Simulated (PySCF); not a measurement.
C2H6O2Si2, SMILES C1=CO[SiH2][SiH2]O1. Geometry optimised at PBE-D3(BJ)/def2-SVP. This is a generated structure with no PubChem entry under its InChIKey; it may be hypothetical.

Computed equilibrium geometry at PBE-D3(BJ)/def2-SVP (PySCF confirms it by a frequency run) as bond lengths and angles, and its point group:
point group C2.
Atoms: C1 C2 O3 Si4 Si5 O6 H7 H8 H9 H10 H11 H12. Bonded distances (Å): C1–C2 1.355, C1–O6 1.371, C1–H7 1.101, C2–O3 1.371, C2–H8 1.101, O3–Si4 1.709, Si4–Si5 2.343, Si4–H9 1.499, Si4–H10 1.507, Si5–O6 1.709, Si5–H11 1.507, Si5–H12 1.499. Bond angles (°): C2–C1–O6 128.0, C2–C1–H7 118.9, O6–C1–H7 113.0, C1–C2–O3 128.0, C1–C2–H8 118.9, O3–C2–H8 113.0, C2–O3–Si4 125.3, O3–Si4–Si5 98.1, O3–Si4–H9 106.0, O3–Si4–H10 110.6, Si5–Si4–H9 119.9, Si5–Si4–H10 112.0, H9–Si4–H10 109.3, Si4–Si5–O6 98.1, Si4–Si5–H11 112.0, Si4–Si5–H12 119.9, O6–Si5–H11 110.6, O6–Si5–H12 106.0, H11–Si5–H12 109.3, C1–O6–Si5 125.3.
Charge 0, spin multiplicity 1.
